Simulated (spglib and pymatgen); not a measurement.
TbZnGe in P6₃/mmc

Space group P6₃/mmc (No. 194); a = b = 4.1945 Å, c = 15.8639 Å, α = β = 90.00°, γ = 120.00°

```json
[
 {"atom": "Tb", "site": "2b", "symmetry": "-6m2", "x": "0.0000", "y": "0.0000", "z": "0.2500"},
 {"atom": "Tb", "site": "2a", "symmetry": "-3m.", "x": "0.0000", "y": "0.0000", "z": "0.0000"},
 {"atom": "Zn", "site": "4f", "symmetry": "3m.", "x": "0.3333", "y": "0.6667", "z": "0.1462"},
 {"atom": "Ge", "site": "4f", "symmetry": "3m.", "x": "0.6667", "y": "0.3333", "z": "0.1145"}
]
```

Decompose the zone-centre vibrations into irreducible representations and say which are IR or Raman active.

Point group 6/mmm, 12 atoms in the primitive cell, 36 modes. Γ = 2A1g + 3B1g + 2E1g + 3E2g + 4A2u + 3B2u + 4E1u + 3E2u. Acoustic: A2u + E1u. IR active: 3A2u + 3E1u. Raman active: 2A1g + 2E1g + 3E2g. Silent: 3B1g + 3B2u + 3E2u. (Labels as in phonopy's character tables, standard setting.)

State what symmetry allows for the dielectric, piezoelectric and elastic tensors.


```
Item                                                                                    Value
------------------------  -------------------------------------------------------------------
Point group                                                                             6/mmm
Centre of inversion                                                                       yes
Chiral (Sohncke) group                                                                     no
Spontaneous polarisation                                                            forbidden
Dielectric tensor                                       2 independent; non-zero ε11, ε22, ε33
Piezoelectric tensor                                                                 all zero
Elastic tensor            5 independent; non-zero C11, C12, C13, C22, C23, C33, C44, C55, C66
```

(Cartesian frame: a along x, b in the xy plane; Voigt indices.)

Structure: Materials Project mp-1208296, relaxed with DFT. Worked out with spglib and pymatgen to 0.01 Å.
